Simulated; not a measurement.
Consider Mn-vacancy pair (Mn on one host Cu site, one Cu site vacant) in fcc Cu, neutral cell. Level of theory: PBE, PAW (plane waves to 420 eV).

The input:

Input for a build of the program from before 0.2:
```yaml
crystal:
  lattice:
    - [7.26, 0.0, 0.0]
    - [0.0, 7.26, 0.0]
    - [0.0, 0.0, 7.26]
  atoms:
    - { symbol: Mn, position: [0.0006548, 0.0003511, 0.0001345], spin: 4.0 }
    - { symbol: Cu, position: [0.0008751, -0.000039, 0.4996683] }
    - { symbol: Cu, position: [0.0006442, 0.5004912, 0.5003911] }
    - { symbol: Cu, position: [0.4997883, 0.0000783, 0.0006243] }
    - { symbol: Cu, position: [0.4999322, 0.0000658, 0.499097] }
    - { symbol: Cu, position: [0.5013263, 0.4996099, -0.000572] }
    - { symbol: Cu, position: [0.4995303, 0.5000173, 0.4999924] }
    - { symbol: Cu, position: [-0.002155, 0.260829, 0.2549491] }
    - { symbol: Cu, position: [-0.0154514, 0.2426331, 0.7493507] }
    - { symbol: Cu, position: [-0.0013974, 0.7480629, 0.2507966] }
    - { symbol: Cu, position: [0.0127475, 0.7409937, 0.748714] }
    - { symbol: Cu, position: [0.5001753, 0.2518042, 0.2502025] }
    - { symbol: Cu, position: [0.5015273, 0.2505418, 0.7494328] }
    - { symbol: Cu, position: [0.4999197, 0.7481544, 0.24997] }
    - { symbol: Cu, position: [0.4994067, 0.74923, 0.7496728] }
    - { symbol: Cu, position: [0.2512115, 0.0004813, 0.2510217] }
    - { symbol: Cu, position: [0.2513542, 0.0014376, 0.7493952] }
    - { symbol: Cu, position: [0.2452083, 0.5044524, 0.2460359] }
    - { symbol: Cu, position: [0.2547243, 0.4927703, 0.7560874] }
    - { symbol: Cu, position: [0.7497326, -0.0003291, 0.2510959] }
    - { symbol: Cu, position: [0.7495255, -0.0012433, 0.7488488] }
    - { symbol: Cu, position: [0.7451836, 0.5022537, 0.2466858] }
    - { symbol: Cu, position: [0.7519464, 0.5046249, 0.7413053] }
    - { symbol: Cu, position: [0.2514476, 0.2600996, -0.0007736] }
    - { symbol: Cu, position: [0.249816, 0.2514534, 0.4993234] }
    - { symbol: Cu, position: [0.2560034, 0.7447247, -0.0085285] }
    - { symbol: Cu, position: [0.2503265, 0.7488779, 0.5008229] }
    - { symbol: Cu, position: [0.7516664, 0.2431843, -0.0066528] }
    - { symbol: Cu, position: [0.7500181, 0.2510847, 0.5000043] }
    - { symbol: Cu, position: [0.7510122, 0.7497758, 0.0022311] }
    - { symbol: Cu, position: [0.7503611, 0.7484771, 0.4997388] }
  symmetry: { detect: false }
basis:
  ecutwfc: 420
  ecutrho_ratio: 4
  xc_grid: 2
kpoints:
  mp_grid: { grid: [3, 3, 3], shift: [0.5, 0.5, 0.5] }
hamiltonian:
  xc: pbe
  dispersion: none
  pseudopotentials: { kind: paw }
magnetization:
  spin_polarized: true
scf:
  occupations: { method: fermi_dirac, width: 0.1 }
  n_bands: 338
  lower_state_search: "off"
relax:
  f_tol: 0.025
  max_steps: 70
  adjacent_minimum: "off"
  escape_saddle: false
output:
  forces: true
```

What the program printed (shortened: later set-up and iteration lines, positions, band rows cut):

```
WARN scf.n_bands = 338 hosts the net moment |M| = 4.0000 μB (N_el = 585) but caps the reachable moment at 2·n_bands − N_el = 91.0000 μB, below the 354 bands …
Relaxation: its limit of steps is 70 (relax.max_steps)
WARN dft: RAYON_NUM_THREADS=16 ignored (pool sized by the plan → 16); use --threads N
Pseudopotentials: kind: paw
Pseudopotential: Mn, paw, valence charge 15
Pseudopotential: Cu, paw, valence charge 19
Functional definition: PBE
Crystal: 31 atoms, lattice volume = 382.657 Å³
Basis set: ecut = 420 eV, 7497 PW (Γ), exchange–correlation on 100×100×100 points (8 copies of the dense FFT grid, shifted against one another)
Bands: 338, of which v1, the nominal top of the filled ones, is band 293 counted from 1 (292 counted from 0)
Symmetry: 1 space group operations
k-points: 14 of 27 (time reversal used)
Initial density: superposition of atomic densities (chi_scale 0.1, normalization cell)
Starting moments: Σ|m| = 4 μB on 1 of 31 sites
Initial wavefunctions: pseudopotential atomic-orbital guess
Eigensolver: davidson
Functional: x = pbe(κ = 0.804, μ = 0.2195149727645171), c = pbe(β = 0.06672455060314922)
SCF iter   1: F=—  HF=-202687.339672 eV  |F-HF|=—  |Δ(HF+E_count)|=         —  Δρ=1.88e-1 (↑1.44e-1 ↓1.88e-1)  dr2=3.38e2  dr2_m=1.02e1  M=0.563 μB ∫|m|=1.180 μB  β_m=0.30  ethr=3.10e-3  ⟨swp⟩=4.0  Hψ=27650  notcnv=0  defer=91
all-band conjugate gradients solve this SCF's bands
preconditioner: auto → Kerker (q_TF=auto, 2.928 Å⁻¹)
spin=Collinear: Kerker preconditioning applied to the charge; magnetization (m = ρ↑ − ρ↓) channel mixes plain (no charge-response kernel on spin).
SCF iter   2: F=—  HF=-202666.806075 eV  |F-HF|=—  |Δ(HF+E_count)|=    2.05e1  Δρ=1.43e-1 (↑1.43e-1 ↓3.61e-2)  dr2=1.49e2  dr2_m=1.09e1  M=0.982 μB ∫|m|=1.364 μB  β_m=0.30  ethr=3.10e-3  ⟨swp⟩=4.0  Hψ=20507  notcnv=0  defer=682
SCF iter   3: F=—  HF=-202656.783060 eV  |F-HF|=—  |Δ(HF+E_count)|=    1.00e1  Δρ=4.31e-2 (↑2.86e-2 ↓4.31e-2)  dr2=2.35e1  dr2_m=4.58e-1  M=3.289 μB ∫|m|=3.714 μB  β_m=0.30  ethr=3.10e-3  ⟨swp⟩=3.3  Hψ=19253  notcnv=0  defer=733
SCF iter   4: F=—  HF=-202653.562685 eV  |F-HF|=—  |Δ(HF+E_count)|=    3.22e0  Δρ=2.15e-2 (↑1.70e-2 ↓2.15e-2)  dr2=6.57e0  dr2_m=5.88e-2  M=3.860 μB ∫|m|=4.314 μB  β_m=0.30  ethr=3.10e-3  ⟨swp⟩=2.1  Hψ=10350  notcnv=0  defer=714
SCF iter   5: F=—  HF=-202652.084380 eV  |F-HF|=—  |Δ(HF+E_count)|=    1.48e0  Δρ=1.96e-2 (↑1.96e-2 ↓1.68e-2)  dr2=2.50e0  dr2_m=7.22e-2  M=4.056 μB ∫|m|=4.536 μB  β_m=0.30  ethr=1.12e-3  ⟨swp⟩=2.5  Hψ=15047  notcnv=0  defer=678
SCF iter   6: F=—  HF=-202652.478909 eV  |F-HF|=—  |Δ(HF+E_count)|=   3.95e-1  Δρ=1.47e-2 (↑1.47e-2 ↓1.47e-2)  dr2=2.12e0  dr2_m=2.74e-2  M=4.033 μB ∫|m|=4.600 μB  β_m=0.30  ethr=4.26e-4  ⟨swp⟩=2.0  Hψ=10720  notcnv=0  defer=678
SCF iter   7: F=—  HF=-202652.511891 eV  |F-HF|=—  |Δ(HF+E_count)|=   3.30e-2  Δρ=1.02e-2 (↑9.94e-3 ↓1.02e-2)  dr2=1.17e0  dr2_m=1.39e-2  M=4.050 μB ∫|m|=4.639 μB  β_m=0.30  ethr=3.62e-4  ⟨swp⟩=1.5  Hψ=8907  notcnv=0  defer=678
SCF iter   8: F=—  HF=-202652.378446 eV  |F-HF|=—  |Δ(HF+E_count)|=   1.33e-1  Δρ=3.60e-3 (↑2.95e-3 ↓3.60e-3)  dr2=1.32e-1  dr2_m=9.40e-3  M=4.077 μB ∫|m|=4.665 μB  β_m=0.30  ethr=2.01e-4  ⟨swp⟩=1.9  Hψ=9074  notcnv=0  defer=678
SCF iter   9: F=—  HF=-202652.357888 eV  |F-HF|=—  |Δ(HF+E_count)|=   2.06e-2  Δρ=1.52e-3 (↑1.31e-3 ↓1.52e-3)  dr2=7.86e-3  dr2_m=5.99e-3  M=4.089 μB ∫|m|=4.680 μB  β_m=0.30  ethr=2.26e-5  ⟨swp⟩=2.0  Hψ=11800  notcnv=0  defer=678
Mixer restart at iter 9: flushing history
spin-set hold released at iteration 9 (the charge has settled, or the pull on large starting moments outlasts its swing)
SCF iter  10: F=—  HF=-202652.359727 eV  |F-HF|=—  |Δ(HF+E_count)|=   1.84e-3  Δρ=1.11e-3 (↑1.04e-3 ↓1.11e-3)  dr2=3.51e-3  dr2_m=3.54e-3  M=4.095 μB ∫|m|=4.696 μB  β_m=0.65  ethr=1.34e-6  ⟨swp⟩=2.4  Hψ=15263  notcnv=0  defer=678
SCF iter  11: F=—  HF=-202652.366283 eV  |F-HF|=—  |Δ(HF+E_count)|=   6.56e-3  Δρ=8.27e-4 (↑3.70e-4 ↓8.27e-4)  dr2=6.17e-3  dr2_m=4.90e-4  M=4.107 μB ∫|m|=4.737 μB  β_m=0.76  ethr=6.00e-7  ⟨swp⟩=2.0  Hψ=16751  notcnv=0  defer=678
SCF iter  12: F=—  HF=-202652.367159 eV  |F-HF|=—  |Δ(HF+E_count)|=   8.76e-4  Δρ=6.33e-4 (↑6.16e-4 ↓6.33e-4)  dr2=6.11e-3  dr2_m=3.06e-5  M=4.116 μB ∫|m|=4.756 μB  β_m=0.78  ethr=6.00e-7  ⟨swp⟩=2.0  Hψ=16451  notcnv=0  defer=678
SCF iter  13: F=—  HF=-202652.366619 eV  |F-HF|=—  |Δ(HF+E_count)|=   5.40e-4  Δρ=2.74e-4 (↑2.74e-4 ↓2.09e-4)  dr2=8.93e-4  dr2_m=6.18e-6  M=4.114 μB ∫|m|=4.759 μB  β_m=0.76  ethr=6.00e-7  ⟨swp⟩=1.9  Hψ=12828  notcnv=0  defer=678
SCF iter  14: F=—  HF=-202652.366566 eV  |F-HF|=—  |Δ(HF+E_count)|=   5.29e-5  Δρ=1.33e-4 (↑1.33e-4 ↓1.26e-4)  dr2=2.54e-4  dr2_m=2.09e-6  M=4.117 μB ∫|m|=4.762 μB  β_m=0.67  ethr=1.53e-7  ⟨swp⟩=2.0  Hψ=13942  notcnv=0  defer=678
SCF iter  15: F=—  HF=-202652.366547 eV  |F-HF|=—  |Δ(HF+E_count)|=   1.90e-5  Δρ=6.67e-5 (↑6.67e-5 ↓6.49e-5)  dr2=7.00e-5  dr2_m=5.23e-8  M=4.116 μB ∫|m|=4.763 μB  β_m=0.54  ethr=4.35e-8  ⟨swp⟩=2.0  Hψ=13025  notcnv=0  defer=678
SCF iter  16: F=—  HF=-202652.366530 eV  |F-HF|=—  |Δ(HF+E_count)|=   1.72e-5  Δρ=2.55e-5 (↑2.55e-5 ↓2.54e-5)  dr2=3.08e-5  dr2_m=1.73e-7  M=4.116 μB ∫|m|=4.763 μB  β_m=0.60  ethr=1.20e-8  ⟨swp⟩=2.0  Hψ=13443  notcnv=0  defer=678
SCF iter  17: F=-202652.366520 eV  HF=-202652.366527 eV  |F-HF|=6.64e-6  |Δ(HF+E_count)|=   2.68e-6  Δρ=1.99e-5 (↑1.97e-5 ↓1.99e-5)  dr2=1.01e-5  dr2_m=1.13e-7  M=4.116 μB ∫|m|=4.763 μB  ethr=2.67e-9  ⟨swp⟩=3.0  Hψ=23076  notcnv=0
SCF 1 converged in 17 iterations: F = -202652.366520 eV  dr2 = 1.01e-5
relax step   1: F+E_penalty+E_count = -202652.36652033 eV  Δ(F+E_penalty+E_count) = +0.000e0 eV  max|allowed force component| = 7.949e-1 eV/Å  Δτ_max = 0.0000 Å  (17 SCF iters, dr2 threshold 1.56e-5 eV, accepted)
density extrapolation: transplant  |δρ|_rms = 3.932e-2 e/Å³  SAD shift = 1.172e-1 e/Å³
Starting moments: Σ|m| = 4 μB on 1 of 31 sites; this step starts from the density that it was given
spin=Collinear: Kerker preconditioning applied to the charge; magnetization (m = ρ↑ − ρ↓) channel mixes plain (no charge-response kernel on spin).
SCF 2 converged in 7 iterations: F = -202652.487438 eV  dr2 = 2.09e-5
relax step   2: F+E_penalty+E_count = -202652.48743759 eV  Δ(F+E_penalty+E_count) = -1.209e-1 eV  max|allowed force component| = 5.310e-1 eV/Å  Δτ_max = 0.0425 Å  (7 SCF iters, dr2 threshold 3.95e-5 eV, accepted)
density extrapolation: transplant  |δρ|_rms = 3.935e-2 e/Å³  SAD shift = 2.498e-1 e/Å³
spin=Collinear: Kerker preconditioning applied to the charge; magnetization (m = ρ↑ − ρ↓) channel mixes plain (no charge-response kernel on spin).
SCF 3 converged in 10 iterations: F = -202652.586837 eV  dr2 = 3.17e-6
relax step   3: F+E_penalty+E_count = -202652.58683736 eV  Δ(F+E_penalty+E_count) = -9.940e-2 eV  max|allowed force component| = 8.972e-3 eV/Å  Δτ_max = 0.0953 Å  (10 SCF iters, dr2 threshold 1.76e-5 eV, accepted)
spin=Collinear: Kerker preconditioning applied to the charge; magnetization (m = ρ↑ − ρ↓) channel mixes plain (no charge-response kernel on spin).
SCF 4 converged in 8 iterations: F = -202652.586839 eV  dr2 = 1.01e-8
relax step   4: F+E_penalty+E_count = -202652.58683913 eV  Δ(F+E_penalty+E_count) = -1.771e-6 eV  max|allowed force component| = 9.221e-3 eV/Å  Δτ_max = 0.0000 Å  (8 SCF iters, accepted)
SCF converged after 8 iterations
Magnetization: 4.1321 μB (294.5661 up, 290.4339 down)
Absolute magnetization: 4.8027 μB (∫|ρ↑−ρ↓|, with the PAW one-centre terms)
Spin contamination: 0.9040 ħ² per cell (⟨S²⟩ above its minimum at these occupations)
Per-site moments (μB) at R_I (Å): [(3.554543899868091, 1.0624554006946758), (-0.012375643905037958, 1.0585349888356907), (-0.011592385082969836, 1.0527758537301655), (-0.012375639102295204, 1.058599909726004), (-0.010945802379290114, 1.0545946957418924), (-0.011587405597952736, 1.0530241785723193), (-0.010307142672059875, 1.0561182963334868), (0.03511766829785853, 1.0461033768883528), (0.035104132193521875, 1.0465234625121067), (0.03527500156242432, 1.0458338728659018), (0.035083718806043045, 1.0461101209506571), (0.007914225910133712, 1.0551048310502684), (0.007920540899131068, 1.0551487275578064), (0.007916848031663643, 1.0554797446158002), (0.007926186381415786, 1.0552030614562837), (0.031204017550860476, 1.0545946957418924), (0.03102953739767581, 1.0546469951200037), (0.011200176580018857, 1.0458338728659018), (0.011200678072819853, 1.0450970805888662), (0.031097333610683984, 1.0546844859115265), (0.030950598598220087, 1.0548647560435263), (0.01120520641323031, 1.0461033768883528), (0.01120490100703291, 1.0461784110097603), (0.03523270752945142, 1.0450970805888662), (0.007916679743131172, 1.0551754351250784), (0.035131172799333976, 1.0461791690206295), (0.007917988080902015, 1.0551057702053566), (0.035115680665169444, 1.0465479786701262), (0.007928532660629517, 1.0553022414519764), (0.03516091309744164, 1.0461784110097603), (0.007908191598395493, 1.055038563167209)]
Free energy (F): -202652.586839 eV
Harris-Foulkes:  -202652.586839 eV  (|F-HF|=4.92e-9)
Internal energy: -202652.135631 eV  (E = F + TS)
E sigma→0 (E₀):  -202652.361235 eV
Entropy (-TS):   -0.451208 eV (-14.555 meV/atom)
Fermi energy:    15.869983 eV
--- Per-component energies (eV) ---
  E_band       = -11467.260140
  E_kinetic    = 9291.421534
  E_local      = -127879.747812  (includes V_loc(G=0)·N_el)
  E_nonlocal   = 11937.219316
  E_hartree    = 56321.141344
  E_xc         = -2794.787071
  E_vxc        = -3604.951054  (∫ρ·V_xc dr)
  E_paw        = -51186.689907  (= ΣΔE_a)
  E_vpaw       = -13853.505594  (= ΣTr[D̂ρ^β])
  E_aug_tail   = 0.007385  (compensation charges beyond the density's cutoff)
  E_ewald      = -98340.700421
  E_smearing   = -0.451208  (= −TS)
  E_closure    = -0.000000  (closes the sum)
  Σ components = -202652.586839   (vs F -202652.586839, Δ=0.00e0)
  [band-id]    e_kinetic+e_local+e_nonlocal+2·e_hartree+e_vxc+e_vpaw+e_augmentation_tail = -11467.273537   (vs E_band -11467.260140, Δ=-1.34e-2)
--- Forces (eV/Å), atoms counted from 1 ---
  atom   1  Mn    -0.00223186     0.00103170    -0.00505352
  atom   2  Cu    -0.00065242     0.00105606     0.00191637
  atom   3  Cu     0.00038423    -0.00048064     0.00011192
  atom   4  Cu     0.00030424    -0.00046637    -0.00106454
  atom   5  Cu     0.00018387     0.00077041    -0.00013455
  atom   6  Cu    -0.00138172     0.00062738     0.00035063
  atom   7  Cu    -0.00012138    -0.00027878    -0.00018014
  atom   8  Cu     0.00108322    -0.00341642    -0.00394897
  atom   9  Cu     0.00922100     0.00834887     0.00190765
  atom  10  Cu    -0.00054724    -0.00052314     0.00002553
  atom  11  Cu    -0.00692756     0.00140310     0.00147073
  atom  12  Cu    -0.00038145    -0.00017571    -0.00021154
  atom  13  Cu    -0.00015230     0.00074790     0.00064329
  atom  14  Cu    -0.00154980    -0.00056577    -0.00080049
  atom  15  Cu     0.00187185    -0.00144085    -0.00034066
  atom  16  Cu     0.00133750    -0.00035068     0.00189799
  atom  17  Cu     0.00208546    -0.00229548    -0.00060411
  atom  18  Cu     0.00098970    -0.00303063    -0.00078870
  atom  19  Cu    -0.00031330     0.00621737    -0.00570830
  atom  20  Cu    -0.00060482     0.00025928     0.00196157
  atom  21  Cu    -0.00332328    -0.00140828    -0.00335626
  atom  22  Cu     0.00375744    -0.00139034     0.00207924
  atom  23  Cu     0.00047467    -0.00415333     0.00335178
  atom  24  Cu     0.00072746    -0.00457650     0.00048885
  atom  25  Cu     0.00020327     0.00037418     0.00109475
  atom  26  Cu    -0.00374708     0.00095183     0.00455312
  atom  27  Cu     0.00069084     0.00114020    -0.00130317
  atom  28  Cu     0.00006825     0.00312123     0.00535411
  atom  29  Cu    -0.00008682     0.00017821    -0.00030831
  atom  30  Cu    -0.00018900    -0.00146813    -0.00053660
  atom  31  Cu    -0.00116693    -0.00020582    -0.00286666
  max |Σ_I F_I| component: 6.01e-6 eV/Å
--- Band table ---
  band table: none
--- Relaxed structure (4 steps of the walk, 4 accepted, 0 SCFs on fresh bases) ---
  F+E_penalty+E_count = -202652.58683913 eV   max|allowed force component| = 9.221e-3 eV/Å
```
